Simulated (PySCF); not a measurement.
Gas-phase reaction: GeI4 + GeO2 → 2 GeO + 2 I2

Computed with PySCF and rigid-rotor harmonic-oscillator thermochemistry at 1 bar. † marks an energy on the PBE0/def2-TZVP geometry and frequencies. MP2 and CCSD(T) freeze the core. All species are closed-shell singlets. I: scalar-relativistic def2 core potential, no spin-orbit coupling. Ge: all electrons, no relativistic terms. GeO2: computed as isolated molecules; such fragments, hydroxides, amides, oligomers or adducts are transient or little studied in the gas. MP2 isn't extrapolated to the basis-set limit. CCSD(T) isn't extrapolated to the basis-set limit. Warning, large T1 diagnostic: GeO, GeO2 (CCSD(T)/def2-SVP†).

```csv
level,"ΔH°(298 K), kJ"
CCSD(T)/def2-SVP†,___
HF/def2-TZVP†,214
M06-2X/def2-TZVP†,279
MP2/def2-SVP†,258
MP2/def2-TZVPP†,___
PBE0/def2-QZVP†,246
PBE0/def2-SVP†,___
r2SCAN/def2-TZVP†,276
ωB97M-V/def2-TZVP†,228
ωB97X-V/def2-TZVP†,___
```

Task: Complete the blanks.

Result: 
- CCSD(T)/def2-SVP†, ΔH°(298 K), kJ: 213
- MP2/def2-TZVPP†, ΔH°(298 K), kJ: 308
- PBE0/def2-SVP†, ΔH°(298 K), kJ: 260
- ωB97X-V/def2-TZVP†, ΔH°(298 K), kJ: 253
